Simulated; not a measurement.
Input file for the program: R-wB97X-V/def2-TZVPPD on PH3 (SMILES P) with ghost functions. Files ending in .json are basis or fitting sets from the Basis Set Exchange.

Input for the program:
```yaml
crystal:
  periodic: [false, false, false]
  atoms:
    - {symbol: P, position_ang: [0.11271033, -0.09738755, 0.65611583]}
    - {symbol: H, position_ang: [0.18997398, -1.50760289, 0.67273164]}
    - {symbol: H, position_ang: [-1.29628603, -0.04425188, 0.57333570]}
    - {symbol: H, position_ang: [0.33793871, 0.03680082, -0.73598400]}
basis:
  gaussian:
    orbitals: def2-TZVPPD.json
    ghost_atoms:
      - {symbol: O, position_ang: [-0.75261668, -0.76555786, 3.73522345]}
      - {symbol: C, position_ang: [-0.04473965, -0.00499618, 4.33932852]}
      - {symbol: O, position_ang: [0.82848207, 0.84410785, 3.79434189]}
      - {symbol: H, position_ang: [-0.02792228, 0.08724459, 5.43364493]}
      - {symbol: H, position_ang: [0.79083475, 0.73864583, 2.81696916]}
hamiltonian:
  xc: {name: wB97X-V}
scf: {lower_state_search: off}
```

Program output:

```
WARN dft: RAYON_NUM_THREADS=1 ignored (pool sized by the plan → 1); use --threads N
Functional definition: wB97X-V
these checks for a lower state are left out or cut short: stability, starts, cluster_reference, orbital_swaps, neighbouring_geometries, increment
integrals: 0.21 GiB planned
1126 factors; their error is unknown
integrals: 0.25 GiB planned
348 factors; integrals over basis functions are off by at most 4.0e-5 eV
mean field: 1.60 GiB planned
mean field evaluation 1: about -9335.8770 eV, gradient 7.0e0 eV
mean field evaluation 2: about -9336.0850 eV, gradient 3.3e0 eV
mean field evaluation 4: about -9336.1143 eV, gradient 1.8e-1 eV
mean field evaluation 8: about -9336.1206 eV, gradient 3.5e-2 eV
mean field evaluation 16: about -9336.1206 eV, gradient 2.9e-6 eV
mean field -9336.12060149 eV, -343.0961038549 hartree, gradient 2.9e-6 eV, S^2 0.000000; 0 other end points of the search recorded, 0 dependent functions left out
reference -9336.12059952 eV, -343.0961037825 hartree; 9, 9 occupied and 241, 241 virtual orbitals, 1126 factors
Total energy: -9336.12059952 eV, -343.0961037825 hartree
Checks for a lower state left out: stability, starts, cluster_reference, orbital_swaps, neighbouring_geometries, increment
```

Self-consistency was reached.

Cost: around 8 core-seconds (rough).
